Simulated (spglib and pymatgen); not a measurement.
**Sm(PRu)2: one structure**

```cif
data_P4Ru4Sm2
_chemical_formula_sum 'Sm2 P4 Ru4'
_space_group_name_H-M_alt 'I4/mmm'
_space_group_IT_number 139
_space_group_name_Hall '-I 4 2'
_cell_length_a 4.05103
_cell_length_b 4.05103
_cell_length_c 9.75485
_cell_angle_alpha 90.000
_cell_angle_beta 90.000
_cell_angle_gamma 90.000
loop_
_atom_site_label
_atom_site_type_symbol
_atom_site_symmetry_multiplicity
_atom_site_Wyckoff_symbol
_atom_site_fract_x
_atom_site_fract_y
_atom_site_fract_z
_atom_site_occupancy
Sm1 Sm 2 a 0.00000 0.00000 0.00000 1
P1 P 4 e 0.00000 0.00000 0.37094 1
Ru1 Ru 4 d 0.00000 0.50000 0.25000 1
```

Task: List the strongest reflections for Ag Kα radiation (λ = 0.560885 Å).

Result: Simulated powder pattern, Ag Kα, λ = 0.560885 Å (kinematic, ideal powder, no thermal factors, no anomalous dispersion; the 30 strongest lines at most, above 1 %, up to 2θ = 30°):

```
2θ (°)  d (Å)  I/Imax (%)    hkl
------  -----  ----------  -----
6.59    4.877         4.4  (002)
8.60    3.741          24  (101)
12.70   2.536          33  (103)
13.04   2.470         100  (112)
13.21   2.439          17  (004)
15.92   2.026          40  (200)
17.24   1.871         1.2  (202)
17.37   1.857         4.7  (114)
18.12   1.781         7.9  (211)
18.36   1.758          11  (105)
20.41   1.583          18  (213)
20.74   1.558          19  (204)
22.58   1.432          14  (220)
22.88   1.414          21  (116)
24.21   1.338         1.7  (301)
24.39   1.328         9.4  (215)
24.58   1.318         1.4  (107)
25.99   1.247         4.2  (303)
26.16   1.239          26  (312)
26.25   1.235         9.2  (224)
26.59   1.219         4.3  (008)
28.63   1.134         1.9  (314)
29.10   1.116         1.9  (321)
29.26   1.110         2.6  (305)
29.42   1.105         1.5  (217)
```

Coordinates from mp-12059 of the Materials Project (computed, not measured). By spglib and pymatgen, symprec 0.01 Å.
